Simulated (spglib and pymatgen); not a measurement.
## K3Ca(PO4)2 structure problem

The cell below is in an arbitrary setting: basis, origin, orientation and order of atoms are not standard.

```yaml
crystal:
  lattice:
    - [1.07405, 5.71130, -0.27003]
    - [-5.12665, 1.14483, -5.40844]
    - [-3.06047, 3.74528, 3.23293]
  atoms:
    - { symbol: Ca, position: [0.91236, 0.39852, 0.56227] }
    - { symbol: K, position: [0.58026, 0.19834, 0.23017] }
    - { symbol: K, position: [0.24446, 0.59870, 0.89437] }
    - { symbol: K, position: [0.91236, 0.89852, 0.56227] }
    - { symbol: O, position: [0.28795, 0.57085, 0.37838] }
    - { symbol: O, position: [0.09625, 0.22619, 0.18668] }
    - { symbol: O, position: [0.72364, 0.60362, 0.37355] }
    - { symbol: O, position: [0.10108, 0.19342, 0.75099] }
    - { symbol: O, position: [0.53677, 0.22619, 0.74616] }
    - { symbol: O, position: [0.27425, 0.94200, 0.92416] }
    - { symbol: O, position: [0.55047, 0.85504, 0.20038] }
    - { symbol: O, position: [0.72847, 0.57085, 0.93786] }
    - { symbol: P, position: [0.57089, 0.64862, 0.22080] }
    - { symbol: P, position: [0.25383, 0.14842, 0.90374] }
```

Q: What is the symmetry of this crystal? Give space group, standard cell and sites.

A: Monoclinic, point group 2/m, Pearson symbol mS28; the primitive cell holds 14 atoms. Sites, in one of the equivalent choices of origin:

Space group C2/m (No. 12); a = 10.1070 Å, b = 5.7646 Å, c = 7.5395 Å, α = γ = 90.00°, β = 93.75°

```csv
atom,site,symmetry,x,y,z
K,2a,2/m,0.0000,0.0000,0.0000
K,4i,m,0.3321,0.0000,0.2998
Ca,2c,2/m,0.5000,0.5000,0.5000
P,4i,m,0.1585,0.5000,0.2499
O,4i,m,0.1381,0.5000,0.0435
O,4i,m,0.1887,0.0000,0.7051
O,8j,1,0.0958,0.2797,0.3277
```

Coordinates from mp-1104232 of the Materials Project (computed, not measured). Analysis: spglib and pymatgen, 0.01 Å.
